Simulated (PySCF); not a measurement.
Gas-phase reaction: Al2H6 + 2 C3H4 (propyne) = 2 AlCH3 + 4 CH2

Energies from PySCF, thermal terms from the rigid-rotor harmonic-oscillator model, ideal gas at 1 bar. † marks an energy on the PBE0/def2-TZVP geometry and frequencies; other levels use their own. MP2 and CCSD(T) freeze the core. 6-31G* has spherical d functions here. Open shells (unrestricted): CH2 (multiplicity 3); the rest are closed-shell singlets. B3LYP is the form with VWN-RPA correlation. Al2H6, AlCH3: computed as isolated molecules; such fragments, hydroxides, amides, oligomers or adducts are transient or little studied in the gas. MP2 isn't extrapolated to the basis-set limit. CCSD(T) isn't extrapolated to the basis-set limit.

```tsv
level	ΔH°(298 K), kJ
B3LYP/def2-TZVP†	1396
BLYP/def2-TZVP†	1406
CCSD(T)/def2-SVP†	?
HF/6-31G*	873
MP2/def2-SVP†	1414
PBE/def2-SVP	1449
PBE/def2-TZVP†	?
PBE0/def2-QZVP†	1373
PBE0/def2-SVP†	?
r2SCAN/def2-TZVP†	?
```

What belongs in the gaps?


- CCSD(T)/def2-SVP†, ΔH°(298 K), kJ: 1362
- PBE/def2-TZVP†, ΔH°(298 K), kJ: 1425
- PBE0/def2-SVP†, ΔH°(298 K), kJ: 1386
- r2SCAN/def2-TZVP†, ΔH°(298 K), kJ: 1355
